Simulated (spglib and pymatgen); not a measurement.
Pm3Tl structure problem

```
CELL_PARAMETERS angstrom
      4.95201     0.00000     0.00000
      0.00000     4.95201     0.00000
      0.00000     0.00000     4.95201
ATOMIC_POSITIONS crystal
  Pm 0.00000 0.50000 0.50000
  Pm 0.50000 0.00000 0.50000
  Pm 0.50000 0.50000 0.00000
  Tl 0.00000 0.00000 0.00000
```

Task: Convert this structure to an XYZ file.

Result: 
```xyz
4
Lattice="4.9520 0.0000 0.0000 0.0000 4.9520 0.0000 0.0000 0.0000 4.9520" Properties=species:S:1:pos:R:3 pbc="T T T"
Pm     0.0000     2.4760     2.4760
Pm     2.4760     0.0000     2.4760
Pm     2.4760     2.4760     0.0000
Tl     0.0000     0.0000     0.0000
```

Structure: Materials Project mp-867199, relaxed with DFT. (spglib and pymatgen; tolerance 0.01 Å.)
